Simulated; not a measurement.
The lowest singlet and triplet of C8H8 (SMILES C=c1ccc(=C)cc1); geometries from B3LYP-D3(BJ)/def2-TZVP, each state relaxed from the structure named, with no frequency check.
Singlet (charge 0, multiplicity 1):
```xyz
16

C     -2.749    -0.107     0.452
C     -1.420    -0.055     0.233
C     -0.504    -1.013     0.834
C      0.820    -0.962     0.617
C      1.420     0.055    -0.233
C      2.749     0.107    -0.452
C      0.504     1.013    -0.834
C     -0.820     0.962    -0.617
H     -3.186    -0.867     1.086
H     -3.422     0.610     0.001
H     -0.926    -1.781     1.472
H      1.479    -1.688     1.077
H      3.186     0.867    -1.086
H      3.422    -0.610    -0.001
H      0.926     1.781    -1.472
H     -1.479     1.688    -1.077
```

A positive gap puts the triplet lower; no zero-point energy. R- takes a restricted singlet. The triplet is unrestricted in single-reference levels. Active spaces average the two states.

Frozen-core correlation.

Programs: an electronic-structure code (Gaussian basis) for Hartree–Fock, density functionals and correlated methods. Values without a source in brackets are computed.

R-PBE/def2-TZVPP gives -43.79 kcal/mol for the gap E(singlet) − E(triplet), vertical, at the singlet's geometry.

**Question.** Where do these levels fall relative to PBE: R-r2SCAN/def2-TZVPP, R-B3LYP/def2-TZVPP, R-wB97M-V/def2-TZVPP, R-B2PLYP/def2-TZVPP, R-MP2/cc-pVDZ, R-CCSD(T)/cc-pVDZ, SC-NEVPT2 on SA-CASSCF(8,8)/cc-pVDZ, FIC-MRCISD+Q on SA-CASSCF(8,8)/cc-pVDZ.

**Answer.** R-r2SCAN/def2-TZVPP 5.12; R-B3LYP/def2-TZVPP -0.02; R-wB97M-V/def2-TZVPP -3.25; R-B2PLYP/def2-TZVPP -1.90; R-MP2/cc-pVDZ -25.70; R-CCSD(T)/cc-pVDZ -7.63; SC-NEVPT2 on SA-CASSCF(8,8)/cc-pVDZ -5.64; FIC-MRCISD+Q on SA-CASSCF(8,8)/cc-pVDZ -6.70 kcal/mol. 1 of 8 lie above PBE; the widest gap is to R-MP2/cc-pVDZ.

Doubts at one or more of the structures used: a restricted determinant that unrestricted orbitals would lower (R-B2PLYP/def2-TZVPP, R-MP2/cc-pVDZ, R-CCSD(T)/cc-pVDZ); a spin-contaminated determinant (R-MP2/cc-pVDZ, R-CCSD(T)/cc-pVDZ).

The program is a code for electronic structure.
